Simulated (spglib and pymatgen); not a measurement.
# K3Mn2F7: one structure

Space group I4/mmm (No. 139); a = b = 4.1740 Å, c = 21.4742 Å, α = β = γ = 90.00°

```csv
atom,site,symmetry,x,y,z
K,4e,4mm,0.0000,0.0000,0.3151
K,2b,4/mmm,0.0000,0.0000,0.5000
Mn,4e,4mm,0.0000,0.0000,0.0983
F,2a,4/mmm,0.0000,0.0000,0.0000
F,8g,2mm.,0.0000,0.5000,0.0962
F,4e,4mm,0.0000,0.0000,0.1955
```

Problem. Which lines does a powder of this crystal give with Cu Kα radiation (λ = 1.54184 Å)?

Solution. Simulated powder pattern, Cu Kα, λ = 1.54184 Å (kinematic, ideal powder, no thermal factors, no anomalous dispersion; the 30 strongest lines at most, above 1 %, up to 2θ = 90°):

| 2θ (°) | d (Å) | I/Imax (%) | hkl |
|---|---|---|---|
| 8.23 | 10.737 | 29 | (002) |
| 16.51 | 5.369 | 29 | (004) |
| 21.69 | 4.097 | 22 | (101) |
| 29.85 | 2.993 | 100 | (105) |
| 30.28 | 2.951 | 81 | (110) |
| 36.34 | 2.472 | 9.7 | (107) |
| 39.58 | 2.277 | 21 | (116) |
| 42.08 | 2.147 | 37 | (0 0 10) |
| 43.36 | 2.087 | 83 | (200) |
| 43.70 | 2.071 | 14 | (109) |
| 46.70 | 1.945 | 6.9 | (204) |
| 48.98 | 1.860 | 4.5 | (211) |
| 51.04 | 1.790 | 3.7 | (0 0 12) |
| 52.71 | 1.736 | 21 | (1 1 10) |
| 53.53 | 1.712 | 35 | (215) |
| 57.82 | 1.595 | 4.3 | (217) |
| 62.01 | 1.497 | 38 | (2 0 10) |
| 62.99 | 1.476 | 22 | (220) |
| 63.25 | 1.470 | 7.8 | (219) |
| 69.15 | 1.358 | 5.1 | (2 0 12) |
| 69.40 | 1.354 | 3.4 | (1 0 15) |
| 71.24 | 1.324 | 7.1 | (305) |
| 71.47 | 1.320 | 11 | (310) |
| 77.00 | 1.238 | 3.3 | (316) |
| 77.18 | 1.236 | 3.2 | (2 0 14) |
| 78.67 | 1.216 | 17 | (2 2 10) |
| 79.23 | 1.209 | 3.4 | (1 0 17) |
| 85.47 | 1.136 | 4.0 | (2 1 15) |
| 86.56 | 1.124 | 9.2 | (3 1 10) |
| 87.21 | 1.118 | 8.4 | (325) |

Coordinates from mp-554144 of the Materials Project (computed, not measured). Worked out with spglib and pymatgen to 0.01 Å.
